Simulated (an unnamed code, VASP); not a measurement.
# Pb2C in two plane-wave programs, part 2 of 2

One calculation is typed for both programs; each brings its own data sets. How far apart do they land? The cell is generated by rule, not measured, and may not be a known phase. Of the first pair: The two relaxations start from unlike cells of this crystal (the structure described is the unnamed code's start), so only their ends are compared.

VASP 6.6.1 and the unnamed code.

So far: Set-up; the unnamed code: relaxation of cell and atoms, PBEsol, pair 1; VASP: relaxation of cell and atoms, PBEsol, pair 1; Comparison.

### Step 5. The unnamed code: relaxation of cell and atoms, PBEsol, pair 2

Level of this step: the unnamed code beside VASP: Kohn-Sham DFT, plane waves, PBEsol (unnamed code).

The relaxed volume is the usual yardstick between codes: in a stiff, nearly cubic crystal its relative difference is about their pressure difference at one cell divided by the bulk modulus. Its start cell is another than that of the pair before, and may be another structure of the material.

The cell is taken from a series of runs on this material, whose earlier steps may have relaxed, scaled, displaced or heated it; both programs get it as it stands.

Contents of input.yaml:

```yaml
crystal:
  lattice:
    - [0.0, 3.2437822727, 3.2437822727]
    - [3.2437822727, 0.0, 3.2437822727]
    - [3.2437822727, 3.2437822727, 0.0]
  atoms:
    - { symbol: C, position: [0.0, 0.0, 0.0] }
    - { symbol: Pb, position: [0.25, 0.25, 0.25] }
    - { symbol: Pb, position: [0.75, 0.75, 0.75] }
kpoints:
  mp_grid: { grid: [12, 12, 12] }
hamiltonian:
  xc: pbesol
scf:
  occupations: { method: gaussian, width: 0.1 }
output:
  forces: true
  stress: true
  eigenvalues: true
  write_density: true
  write_potential: true
  elf: true
  volumetric_format: npy
relax:
  adjacent_minimum: "off"
  f_tol: 0.005
  max_steps: 80
  cell: { stress_tol: 0.05 }
```

Launch:

```bash
$ dft run input.yaml --threads 4 --pin off --max-ram 7168MiB --backend cpu --events-out ev --progress --plain --runs-dir out
```

Numbers of over 12 decimals in the logs are rounded to 6 here.

The log of the run:

```text
[...]
Crystal: 3 atoms, lattice volume = 68.263 Å³
Basis set: ecut = 420 eV, 1363 PW (Γ), exchange–correlation on 64×64×64 points (8 copies of the dense FFT grid, shifted against one another)
Bands: 20, of which v1, the nominal top of the filled ones, is band 16 counted from 1 (15 counted from 0)
Symmetry: 48 space group operations
[...]
k-points: 72 of 1728
[...]
--- Relaxed structure (1 steps of the walk, 1 accepted, 1 SCFs on fresh bases) ---
[...]
cell:  # Å, volume = 68.2630 Å³
    - [0.0, 3.2437822727, 3.2437822727]
    - [3.2437822727, 0.0, 3.2437822727]
    - [3.2437822727, 3.2437822727, 0.0]
  atoms:
    - { symbol: C, position: [0.0, 0.0, 0.0] }
    - { symbol: Pb, position: [0.25, 0.25, 0.25] }
    - { symbol: Pb, position: [0.750000, 0.750000, 0.750000] }
[key lines of the parts left out:]
SCF converged after 8 iterations
Free energy (F): -23752.406608 eV
Fermi energy:    10.500106 eV
P = ⅓ Tr σ = 0.0452 GPa (0.452 kbar)
```

Wall time 3.6 s (4 threads of Arm Neoverse V2, shared host); peak memory 0.42 GiB.

### Step 6. VASP: relaxation of cell and atoms, PBEsol, pair 2

The same cell, functional, mesh and smearing now go to VASP, with its own data sets.

Contents of INCAR:

```
SYSTEM = Pb2C
PREC = Accurate
ENCUT = 600
EDIFF = 1E-07
NELM = 120
ISMEAR = 0
SIGMA = 0.1
LREAL = .FALSE.
ALGO = Normal
GGA = PS
NBANDS = 22
LORBIT = 11
LWAVE = .FALSE.
LCHARG = .FALSE.
ISIF = 3
IBRION = 2
NSW = 80
EDIFFG = -0.005
LASPH = .TRUE.
GGA_COMPAT = .FALSE.
NELMIN = 4
KPAR = 2
```

Contents of POSCAR:

```
Pb2C
1.0
    0.0000000000      3.2437820000      3.2437820000
    3.2437820000      0.0000000000      3.2437820000
    3.2437820000      3.2437820000      0.0000000000
C Pb
1 2
Direct
    0.0000000000      0.0000000000      0.0000000000
    0.2500000000      0.2500000000      0.2500000000
    0.7500000000      0.7500000000      0.7500000000
```

Contents of KPOINTS:

```
Automatic mesh
0
Gamma
12 12 12
0 0 0
```

The projector-augmented-wave data sets are C and Pb_d (PBE family, release 64).

Launch:

```bash
$ mpirun -np 2 vasp_std
```

The log of the run:

```text
[banner, memory and clock lines left out]
running    2 mpi-ranks, on    1 nodes
[...]
[... a notice as in an earlier step ...]

 LDA part: xc-table for (Slater+PW92), standard interpolation
 POSCAR, INCAR and KPOINTS ok, starting setup
[...]
entering main loop
       N       E                     dE             d eps       ncg     rms          rms(c)
DAV:   1     0.331659819035E+03    0.33166E+03   -0.17473E+04  3168   0.194E+03
DAV:   2     0.141996323098E+02   -0.31746E+03   -0.30809E+03  3192   0.448E+02
DAV:   3    -0.132520172903E+02   -0.27452E+02   -0.25700E+02  4180   0.151E+02
DAV:   4    -0.145568703847E+02   -0.13049E+01   -0.12902E+01  3616   0.325E+01
[...]
DAV:  13    -0.134845313584E+02    0.17934E-05   -0.48893E-06  3624   0.143E-02    0.816E-03
DAV:  14    -0.134845293964E+02    0.19620E-05   -0.37138E-06  3606   0.141E-02    0.185E-03
DAV:  15    -0.134845293874E+02    0.89772E-08   -0.44363E-07  3192   0.466E-03
   1 F= -.13484529E+02 E0= -.13483746E+02  d E =-.134845E+02
[...]
N       E                     dE             d eps       ncg     rms          rms(c)
DAV:   1    -0.134849414740E+02   -0.41208E-03   -0.13191E-02  3798   0.190E+00    0.105E-01
DAV:   2    -0.134845933459E+02    0.34813E-03   -0.76549E-04  3676   0.473E-01    0.389E-02
DAV:   3    -0.134845377471E+02    0.55599E-04   -0.24679E-04  4126   0.252E-01    0.376E-03
DAV:   4    -0.134845365873E+02    0.11598E-05   -0.68137E-06  3556   0.262E-02    0.159E-03
DAV:   5    -0.134845356871E+02    0.90019E-06   -0.13300E-06  4226   0.132E-02    0.128E-03
DAV:   6    -0.134845357569E+02   -0.69825E-07   -0.10110E-07  1860   0.572E-03
   2 F= -.13484536E+02 E0= -.13483753E+02  d E =-.636953E-05
 trial-energy change:   -0.000006  1 .order   -0.000007   -0.000025    0.000011
 step:   0.6701(harm=  0.6964)  dis= 0.00000  next Energy=   -13.484538 (dE=-0.820E-05)
 reached required accuracy - stopping structural energy minimisation
```

OUTCAR, selected parts (step 6):

```text
  Total       -0.0099472     -0.0099472     -0.0099472     -0.0000000      0.0000000     -0.0000000
  in kB       -0.2332114     -0.2332114     -0.2332114     -0.0000000      0.0000000     -0.0000000
  external PRESSURE =      -0.2332114 kB  Pullay stress =       0.0000000 kB

 POSITION                                       TOTAL-FORCE (eV/Angst)
 -----------------------------------------------------------------------------------
      3.24497      3.24497      0.00000        -0.000000     -0.000000     -0.000000
      1.62249      1.62249      1.62249         0.000000     -0.000000     -0.000000
      4.86746      4.86746      4.86746        -0.000000      0.000000      0.000000
 -----------------------------------------------------------------------------------
    total drift:                               -0.000000     -0.000000      0.000000

  FREE ENERGIE OF THE ION-ELECTRON SYSTEM (eV)
  ---------------------------------------------------
  free  energy   TOTEN  =       -13.4845357569 eV

  energy  without entropy=      -13.4829694017  energy(sigma->0) =      -13.48375258

[... 1 part as in an earlier step ...]

[... 3 further parts left out ...]
[key lines of the parts left out:]
E-fermi :   6.9125
```

### Step 7. Differences

Both answers:

```csv
quantity,unnamed code,VASP,difference
volume (Å³),68.26,68.34,-0.11 %
"edge a after relaxation, in the typed setting (Å)",4.587,4.589,-0.04 %
```

### Step 8. The unnamed code: relaxation of cell and atoms, PBEsol, pair 3

The relaxed volume is the usual yardstick between codes: in a stiff, nearly cubic crystal its relative difference is about their pressure difference at one cell divided by the bulk modulus. This pair takes another cell of the material, with 6 atoms against 3 for the pair before.

The cell is taken from a series of runs on this material, whose earlier steps may have relaxed, scaled, displaced or heated it; both programs get it as it stands.

Contents of input.yaml:

```yaml
crystal:
  lattice:
    - [3.6494469554, 0.0, 0.0]
    - [0.0, 3.6494469554, 0.0]
    - [0.0, 0.0, 10.5857404874]
  atoms:
    - { symbol: C, position: [0.5, 0.5, 0.5] }
    - { symbol: C, position: [0.0, 0.0, 0.0] }
    - { symbol: Pb, position: [0.0, 0.5, 0.8689205312] }
    - { symbol: Pb, position: [0.5, 0.0, 0.1310794688] }
    - { symbol: Pb, position: [0.0, 0.5, 0.3689205312] }
    - { symbol: Pb, position: [0.5, 0.0, 0.6310794688] }
kpoints:
  mp_grid: { grid: [10, 10, 4] }
hamiltonian:
  xc: pbesol
scf:
  occupations: { method: methfessel_paxton, width: 0.2 }
output:
  forces: true
  stress: true
  eigenvalues: true
relax:
  adjacent_minimum: "off"
  f_tol: 0.001
  max_steps: 60
  cell: { stress_tol: 0.01 }
```

Launch:

```bash
$ dft run input.yaml --threads 4 --pin off --max-ram 7168MiB --backend cpu --events-out ev --progress --plain --runs-dir out
```

The log of the run:

```text
[...]
Crystal: 6 atoms, lattice volume = 140.986 Å³
Basis set: ecut = 420 eV, 2795 PW (Γ), exchange–correlation on 50×50×144 points (8 copies of the dense FFT grid, shifted against one another)
Bands: 39, of which v1, the nominal top of the filled ones, is band 32 counted from 1 (31 counted from 0)
Symmetry: 16 space group operations
[...]
k-points: 63 of 400
[...]
cell:  # Å, volume = 140.9367 Å³
    - [3.660690, 0, 0.0]
    - [0, 3.660690, 0.0]
    - [0.0, 0.0, 10.517154]
  atoms:
    - { symbol: C, position: [0.500000, 0.500000, 0.500000] }
    - { symbol: C, position: [0, 0, 0] }
    - { symbol: Pb, position: [0, 0.500000, 0.868885] }
    - { symbol: Pb, position: [0.500000, 0, 0.131115] }
    - { symbol: Pb, position: [0, 0.500000, 0.368885] }
    - { symbol: Pb, position: [0.500000, 0, 0.631115] }
[key lines of the parts left out:]
SCF converged after 7 iterations
Free energy (F): -47506.533125 eV
Fermi energy:    9.655262 eV
P = ⅓ Tr σ = -0.0013 GPa (-0.013 kbar)
```

Elapsed: 30 s, on 4 threads of Arm Neoverse V2, shared host; peak memory 0.63 GiB.

### Step 9. VASP: relaxation of cell and atoms, PBEsol, pair 3

The same cell, functional, mesh and smearing now go to VASP, with its own data sets.

INCAR, as its differences from that of step 6:

```diff
@@ -5,4 +5,4 @@
 NELM = 120
-ISMEAR = 0
-SIGMA = 0.1
+ISMEAR = 1
+SIGMA = 0.2
 LREAL = .FALSE.
@@ -10,3 +10,3 @@
 GGA = PS
-NBANDS = 22
+NBANDS = 39
 LORBIT = 11
```

Contents of POSCAR:

```
Pb2C
1.0
    3.6494470000      0.0000000000      0.0000000000
    0.0000000000      3.6494470000      0.0000000000
    0.0000000000      0.0000000000     10.5857400000
C Pb
2 4
Direct
    0.4999998630      0.4999998630      0.5000000000
    0.0000000000      0.0000000000      0.0000000000
    0.0000000000      0.4999998630      0.8689205478
    0.4999998630      0.0000000000      0.1310794522
    0.0000000000      0.4999998630      0.3689205478
    0.4999998630      0.0000000000      0.6310794522
```

Contents of KPOINTS:

```
Automatic mesh
0
Gamma
10 10 4
0 0 0
```

Launch:

```bash
$ mpirun -np 2 vasp_std
```

The log of the run:

```text
[banner, memory and clock lines left out]
running    2 mpi-ranks, on    1 nodes
[...]
[... a notice as in an earlier step ...]

 LDA part: xc-table for (Slater+PW92), standard interpolation
 POSCAR, INCAR and KPOINTS ok, starting setup
[...]
entering main loop
       N       E                     dE             d eps       ncg     rms          rms(c)
DAV:   1     0.808696838760E+03    0.80870E+03   -0.33543E+04  4914   0.217E+03
DAV:   2     0.674016347469E+02   -0.74130E+03   -0.72447E+03  4935   0.554E+02
DAV:   3    -0.264628144041E+02   -0.93864E+02   -0.90243E+02  6184   0.229E+02
DAV:   4    -0.327589895681E+02   -0.62962E+01   -0.62040E+01  6337   0.567E+01
[...]
DAV:  17    -0.286691553347E+02    0.13367E-04   -0.41873E-05  7305   0.292E-02    0.540E-03
DAV:  18    -0.286691557864E+02   -0.45163E-06   -0.22651E-06  5724   0.112E-02    0.157E-03
DAV:  19    -0.286691557023E+02    0.84110E-07   -0.17338E-07  4230   0.265E-03
   1 F= -.28669156E+02 E0= -.28669188E+02  d E =-.286692E+02
[... from here on, the cycles between the ionic steps are left out ...]
   2 F= -.28670386E+02 E0= -.28670418E+02  d E =-.123012E-02
   3 F= -.28670476E+02 E0= -.28670507E+02  d E =-.131980E-02
   4 F= -.28670696E+02 E0= -.28670739E+02  d E =-.220224E-03
   5 F= -.28670707E+02 E0= -.28670747E+02  d E =-.231041E-03
   6 F= -.28670751E+02 E0= -.28670801E+02  d E =-.442017E-04
   7 F= -.28670802E+02 E0= -.28670881E+02  d E =-.955671E-04
[...]
reached required accuracy - stopping structural energy minimisation
```

From OUTCAR (step 9):

```text
  Total       -0.0011311     -0.0011311     -0.0075117      0.0000000      0.0000000     -0.0000000
  in kB       -0.0128652     -0.0128652     -0.0854404      0.0000000      0.0000000     -0.0000000
  external PRESSURE =      -0.0370569 kB  Pullay stress =       0.0000000 kB

 POSITION                                       TOTAL-FORCE (eV/Angst)
 -----------------------------------------------------------------------------------
      1.83006      1.83006      5.25736         0.000000      0.000000      0.000000
      0.00000      0.00000      0.00000        -0.000000      0.000000      0.000000
      0.00000      1.83006      9.13511         0.000000      0.000000      0.000950
      1.83006      0.00000      1.37961         0.000000      0.000000     -0.000950
      0.00000      1.83006      3.87775        -0.000000      0.000000      0.000950
      1.83006      0.00000      6.63696        -0.000000      0.000000     -0.000950
 -----------------------------------------------------------------------------------
    total drift:                                0.000877      0.000877     -0.000000

  FREE ENERGIE OF THE ION-ELECTRON SYSTEM (eV)
  ---------------------------------------------------
  free  energy   TOTEN  =       -28.6708021130 eV

  energy  without entropy=      -28.6710382552  energy(sigma->0) =      -28.67088083

[... 1 part as in an earlier step ...]

[... 3 further parts left out ...]
[key lines of the parts left out:]
E-fermi :   6.2108
```

### Step 10. Comparison

Both answers:

```csv
quantity,unnamed code,VASP,difference
volume (Å³),140.94,140.86,+0.05 %
"edge a after relaxation, in the typed setting (Å)",3.661,3.660,+0.02 %
"edge c after relaxation, in the typed setting (Å)",10.517,10.515,+0.02 %
```

### Step 11. Summary of results

```yaml
difference_in_volume_relaxation_of_cell_and_atoms_pbesol_pair_1: -0.064 %
difference_in_volume_relaxation_of_cell_and_atoms_pbesol_pair_2: -0.11 %
difference_in_volume_relaxation_of_cell_and_atoms_pbesol_pair_3: 0.055 %
```

**Reading.** The difference in volume is -0.11 % (relaxation of cell and atoms, PBEsol, pair 2), within the 1.2 % picked in this series as the mark of a large difference, as far as the stopping tolerances let one tell. How closely two codes agree says nothing of how well the functional describes the real material.

[Lines on the potential files, build, host, timing and source positions are cut from VASP's logs without a mark.]

[Logs are printed without paths, hosts, clocks, repeated set-up lines and the standing remarks that a program may print on its own settings, such as how far it seeks lower states.]

[Hosts, paths, dates, database ids (printed as entryN), source tags and the programs' standing remarks are cut or masked in the printed files.]

[VASP runs that did not converge can be left out without a line of their own.]
